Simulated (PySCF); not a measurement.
The group X on HS-X is varied. Gas-phase values, no solvent. One relaxed conformer stands for each flexible species; it need not be the lowest. Strings in code marks are SMILES.

Method: B3LYP-D3(BJ)/def2-TZVP (PySCF). All candidates: neutral, multiplicity 1. B3LYP has the VWN-RPA correlation part, as in Gaussian. Excitations are Tamm–Dancoff values on a coarser integration grid. The basis has no diffuse functions, so Rydberg states are missing or too high.

```yaml
T1 excitation (TDA): 4.41 eV
HOMO–LUMO gap: 6.18 eV
S1 excitation (TDA): 4.79 eV
```

Question: Which member has these values?
(A) `O=C(O)S` (S–C–O–H torsion 180°, O–C–S–H torsion 0°)
(B) `CS(=O)(=O)S` (O–S–S–H torsion 30°)
(C) `CC(C)S` (C–C–S–H torsion 64°)
(D) `C#CS`

Answer: D, `C#CS`. The others give `CS(=O)(=O)S` (O–S–S–H torsion 30°): 4.37 eV, 6.39 eV, 5.01 eV; `O=C(O)S` (S–C–O–H torsion 180°, O–C–S–H torsion 0°): 5.48 eV, 7.50 eV, 6.06 eV; `CC(C)S` (C–C–S–H torsion 64°): 4.90 eV, 6.72 eV, 5.39 eV
